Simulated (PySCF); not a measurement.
Gas-phase reaction: 3 HSiNH2 ⇌ H3SiNH2 + 2 SiH2 + N2

Energies from PySCF, thermal terms from the rigid-rotor harmonic-oscillator model, ideal gas at 1 bar. † marks an energy on the PBE0/def2-TZVP geometry and frequencies; other levels use their own. All species are closed-shell singlets. HSiNH2, H3SiNH2: computed as isolated molecules; such fragments, hydroxides, amides, oligomers or adducts are transient or little studied in the gas. The harmonic model lacks anharmonicity and excited electronic states, which grow with temperature; levels with a mode under 35 cm⁻¹ are left out. Internal rotation in HSiNH2, H3SiNH2 is treated as a harmonic vibration of one conformer, which makes the entropy rough.

ΔH° and ΔS° at 298 K: M06-2X/def2-TZVP† 173 kJ, 135 J/K; PBE/def2-SVP 192 kJ, 132 J/K; PBE0/def2-QZVP† 195 kJ, 135 J/K; PBE0/def2-SVP† 184 kJ, 135 J/K.

### Question
With the heat capacities included, give log10 K (1 bar) at 500, 600, 800, 1000, 1400 K from M06-2X/def2-TZVP†, PBE/def2-SVP, PBE0/def2-QZVP†, PBE0/def2-SVP†.

### Answer
```
T (K)  M06-2X/def2-TZVP†  PBE/def2-SVP  PBE0/def2-QZVP†  PBE0/def2-SVP†
-----  -----------------  ------------  ---------------  --------------
500                -11.0         -13.1            -13.2           -12.1
600                 -7.9          -9.7             -9.8            -8.9
800                 -4.1          -5.5             -5.5            -4.8
1000                -1.8          -3.0             -2.9            -2.4
1400                 0.8          -0.1              0.0             0.4
```
